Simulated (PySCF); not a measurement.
Gas-phase reaction: 2 GaHCl₂ + Cl₂ → 2 GaCl₂ + 2 HCl

Computed with PySCF and rigid-rotor harmonic-oscillator thermochemistry at 1 bar. † marks an energy on the PBE0/def2-TZVP geometry and frequencies. MP2 freezes the core. Open shells (unrestricted): GaCl₂ (multiplicity 2); the rest are closed-shell singlets. Ga: all electrons, no relativistic terms. GaHCl₂, GaCl₂: computed as isolated molecules; such fragments, hydroxides, amides, oligomers or adducts are transient or little studied in the gas. MP2 isn't extrapolated to the basis-set limit.

ωB97M-V/def2-TZVP† gives ΔH°(298 K) = 42 kJ.

### Question
What do MP2/def2-TZVPP†, HF/def2-TZVP†, ωB97X-V/def2-TZVP† give?

### Answer
MP2/def2-TZVPP†: 33 kJ; HF/def2-TZVP†: -37 kJ; ωB97X-V/def2-TZVP†: 57 kJ. For scale, ΔH°(298 K) is 42 kJ at this level, 57 kJ at ωB97X-V/def2-TZVP†, and runs from -37 to 83 kJ over the 20 levels computed.
